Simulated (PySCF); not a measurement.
Gas-phase reaction: MoO2(OH)2 + 6 F2 → MoF6 + H2O + 3 F2O

Method: PySCF energies plus ideal-gas RRHO corrections (1 bar). † marks an energy on the PBE0/def2-TZVP geometry and frequencies. MP2 and CCSD(T) freeze the core. All species are closed-shell singlets. B3LYP is the form with VWN-RPA correlation. Mo: scalar-relativistic def2 core potential, no spin-orbit coupling. MP2 isn't extrapolated to the basis-set limit. CCSD(T) isn't extrapolated to the basis-set limit. Warning, large T1 diagnostic: MoF6, MoO2(OH)2 (CCSD(T)/def2-SVP†).

```csv
level,"ΔH°(298 K), kJ"
B3LYP/def2-TZVP†,-923
CCSD(T)/def2-SVP†,-786
HF/def2-TZVP†,___
M06-2X/def2-TZVP†,-899
MP2/def2-SVP†,___
PBE0/def2-QZVP†,___
```

Task: Fill in the missing entries.

Result: 
- HF/def2-TZVP†, ΔH°(298 K), kJ: -899
- MP2/def2-SVP†, ΔH°(298 K), kJ: -766
- PBE0/def2-QZVP†, ΔH°(298 K), kJ: -970
